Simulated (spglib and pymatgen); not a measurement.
```
CELL_PARAMETERS angstrom
      3.15382    -6.80764     0.00000
      3.15382     6.80764     0.00000
     -3.00713     0.00000     6.85216
ATOMIC_POSITIONS crystal
  Tb 0.63040 0.36960 0.75000
  Tb 0.36960 0.63040 0.25000
  Si 0.72370 0.81610 0.67560
  Si 0.27630 0.18390 0.32440
  Si 0.18390 0.27630 0.82440
  Si 0.81610 0.72370 0.17560
  Si 0.50000 0.00000 0.00000
  Si 0.00000 0.50000 0.50000
  Ni 0.79960 0.13760 0.57810
  Ni 0.20040 0.86240 0.42190
  Ni 0.86240 0.20040 0.92190
  Ni 0.13760 0.79960 0.07810
  Ni 0.43290 0.85190 0.67210
  Ni 0.56710 0.14810 0.32790
  Ni 0.14810 0.56710 0.82790
  Ni 0.85190 0.43290 0.17210
  Ni 0.56030 0.71050 0.93120
  Ni 0.43970 0.28950 0.06880
  Ni 0.28950 0.43970 0.56880
  Ni 0.71050 0.56030 0.43120
  Ni 0.12270 0.87730 0.75000
  Ni 0.87730 0.12270 0.25000
  Ni 0.00000 0.00000 0.00000
  Ni 0.00000 0.00000 0.50000
```

Problem. Convert this structure to an XYZ file.

Solution. 
```xyz
24
Lattice="3.1538 -6.8076 0.0000 3.1538 6.8076 0.0000 -3.0071 0.0000 6.8522" Properties=species:S:1:pos:R:3 pbc="T T T"
Tb     0.8985    -1.7754     5.1391
Tb     2.4020     1.7754     1.7130
Si     2.8246     0.6290     4.6293
Si     0.4759    -0.6290     2.2228
Si    -1.0277     0.6290     5.6489
Si     4.3282    -0.6290     1.2032
Si     1.5769    -3.4038     0.0000
Si     0.0733     3.4038     3.4261
Ni     1.2173    -4.5067     3.9612
Ni     2.0832     4.5067     2.8909
Ni     0.5796    -4.5067     6.3170
Ni     2.7209     4.5067     0.5352
Ni     2.0309     2.8524     4.6053
Ni     1.2696    -2.8524     2.2468
Ni    -0.2340     2.8524     5.6729
Ni     3.5345    -2.8524     1.1793
Ni     1.2076     1.0225     6.3807
Ni     2.0929    -1.0225     0.4714
Ni     0.5893     1.0225     3.8975
Ni     2.7112    -1.0225     2.9547
Ni     0.8985     5.1370     5.1391
Ni     2.4020    -5.1370     1.7130
Ni     0.0000     0.0000     0.0000
Ni    -1.5036     0.0000     3.4261
```

The structure is the DFT-relaxed one (GGA, GGA+U or r2SCAN) of Materials Project entry mp-1190542. Worked out with spglib and pymatgen to 0.01 Å.
